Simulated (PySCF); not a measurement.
Gas-phase reaction: 2 CuI + H2 ⇌ 2 Cu + 2 HI

Method: PySCF energies plus ideal-gas RRHO corrections (1 bar). † marks an energy on the PBE0/def2-TZVP geometry and frequencies; other levels use their own. MP2 and CCSD(T) freeze the core. Open shells (unrestricted): Cu (multiplicity 2); the rest are closed-shell singlets. I: scalar-relativistic def2 core potential, no spin-orbit coupling. Cu: all electrons, no relativistic terms. MP2 isn't extrapolated to the basis-set limit; its ΔH°(298 K) is 417.3 kJ in def2-SVP and 390.4 kJ in def2-TZVPP. CCSD(T) isn't extrapolated to the basis-set limit; its ΔH°(298 K) is 389.9 kJ in def2-SVP and 363.7 kJ in def2-TZVPP. The harmonic model lacks anharmonicity and excited electronic states, which grow with temperature; levels with a mode under 35 cm⁻¹ are left out.

```tsv
level	ΔE electronic, kJ	ΔH°(298 K), kJ	ΔS°(298 K), J/K	ΔG°(2500 K), kJ
CCSD(T)/def2-TZVPP†	364	364	103	107
M06-2X/def2-TZVP†	372	372	103	115
MP2/def2-TZVPP†	391	390	103	133
PBE0/def2-QZVP†	366	366	103	109
PBE0/def2-SVP†	400	399	103	142
PBE0/def2-TZVP	358	358	103	101
ωB97M-V/def2-TZVP†	389	389	103	132
ωB97X-V/def2-TZVP†	385	384	103	127
```
ΔH° is lowest at PBE0/def2-TZVP and highest at PBE0/def2-SVP†. No reference value is set beside these.
